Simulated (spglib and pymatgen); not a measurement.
Film: Lu(FeB)2, I4/mmm (No. 139), a = b = 3.4385 Å, c = 9.3042 Å, α = β = γ = 90.00°.

Substrate: SrTiO3, Pm-3m (No. 221), a = b = c = 3.9127 Å, α = β = γ = 90.00°; face (111).

Question: How well do low-index faces of Lu(FeB)2 match SrTiO3 (111)? Give a small common cell within about 3 % in length and 1 % in angle.

Answer: This is not unique; one that fits is lattice matching after Zur and McGill, cells up to 250 Å², about 3 % in length and 1 % in angle, strain as put on the film; geometry alone, chemistry at the interface ignored.

```tsv
film face	film meshes	substrate meshes	area (Å²)	side 1 (Å)	side 2 (Å)	angle (°)	strain 1 (%)	strain 2 (%)
(001)	16	7	185.6	9.58	19.95	76.1	-1.5	-0.5
(100)	none	–	–	–	–	–	–	–
(110)	none	–	–	–	–	–	–	–
(101)	14	9	238.6	14.64	16.60	79.1	-2.3	+2.2
```

SrTiO3: Structure: Materials Project mp-5229, relaxed with DFT.

Coordinates from mp-12061 of the Materials Project (computed, not measured). Worked out with spglib and pymatgen to 0.01 Å.
